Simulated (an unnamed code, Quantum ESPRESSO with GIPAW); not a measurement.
# CaH2F4: working out the 43Ca quadrupolar coupling

A plane-wave PAW calculation (PBEsol, the unnamed code) gives this electric field gradient, in 10²¹ V/m² and Cartesian axes, at one Ca site of CaH2F4 (atom 1; CaF8; site symmetry 222):

```
     -0.2394        0.0000        0.0000
      0.0000       -0.4972        0.0000
      0.0000        0.0000        0.7365
```

43Ca has spin 7/2, Q = -0.0408 barn and |γ|/2π = 2.8689 MHz/T. The cell is the Fddd form of a database entry, atoms relaxed, static and at 0 K. The PAW files were made for PBE.

**Task.** Find C_Q, η_Q and ν_Q, and the shift and width of the central transition under fast MAS at 14.1 T and 18.8 T.

1. The tensor is symmetric and traceless. Its eigenvalues, ordered by size, are V_xx = -0.2394, V_yy = -0.4972 and V_zz = 0.7365.

2. η_Q = (V_xx − V_yy)/V_zz = 0.350.

3. C_Q = eQV_zz/h. One unit of 10²¹ V/m² with one barn gives 24.18 MHz, so C_Q = 24.18 × −0.0408 × 0.7365 = -0.727 MHz. A spectrum shows its size, not its sign.

4. ν_Q = 3C_Q/[2I(2I−1)] = 0.052 MHz in size, and P_Q = |C_Q|√(1 + η²/3) = 0.741 MHz.

5. The resonances lie at ν0 = 40.45 and 53.94 MHz, so ν_Q/ν0 is 0.001 at most and second order holds. The centre of gravity moves by δ_Q = −(3/40)(P_Q/ν0)² F × 10⁶ ppm, with F = [I(I+1) − 3/4]/[I²(2I−1)²] = 0.03401: -0.857 ppm at 14.1 T and -0.482 ppm at 18.8 T.

6. Summing the second-order term over orientations gives a full width of 1.97 ppm (0.080 kHz) and 1.11 ppm (0.060 kHz). In ppm both fall as 1/B²: (14.1/18.8)² = 0.562. The spinning rate must pass the static width for this shape to show cleanly.

Wall times in the study that this comes from, which may hold more runs than are used here (PBEsol, CaH2F4, 14 atoms), on shared hosts:

| program | run | k-mesh | cutoff | hardware | runs | wall time |
| --- | --- | --- | --- | --- | --- | --- |
| unnamed code | SCF and fields at the nuclei | 4×4×4 | 420 eV | 4 threads of Arm Neoverse V1 | 1 | 1.7 s |

Each time is that of one step. Some steps read the files of earlier runs, which need not all be listed here.

[Banner, clock, file and message-heading lines were taken out of the pw.x and gipaw.x logs.]

[Logs are printed without paths, hosts, clocks, repeated set-up lines and the standing remarks that a program may print on its own settings, such as how far it seeks lower states.]

[Hosts, paths, dates, database ids (printed as entryN), source tags and the programs' standing remarks are cut or masked in the printed files.]

[This study's Quantum ESPRESSO runs used a patched development version (8.0dev).]
